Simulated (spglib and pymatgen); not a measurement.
TmRh₃C structure problem

TmRh₃C: cubic, a = 4.1260 Å, b = 4.1260 Å, c = 4.1260 Å, α = 90.00°, β = 90.00°, γ = 90.00°.

Task: Compute d for (0 2 -1) and (3 -1 -2) and their interplanar angle.

Result: d(0 2 -1) = 1.845 Å, d(3 -1 -2) = 1.103 Å, angle between normals 90.0°; both lie in the zone [-5 -3 -6].

Task: Give the spacings of the planes (2 1 -1) and (3 0 -1) and the angle between them.

Result: d(2 1 -1) = 1.684 Å, d(3 0 -1) = 1.305 Å, angle between normals 25.4°; both lie in the zone [-1 -1 -3].

Task: Give the spacings of the planes (3 2 -2) and (-1 2 -1) and the angle between them.

Result: d(3 2 -2) = 1.001 Å, d(-1 2 -1) = 1.684 Å, angle between normals 72.7°; both lie in the zone [258].

Coordinates from mp-10714 of the Materials Project (computed, not measured). Worked out with spglib and pymatgen to 0.01 Å.
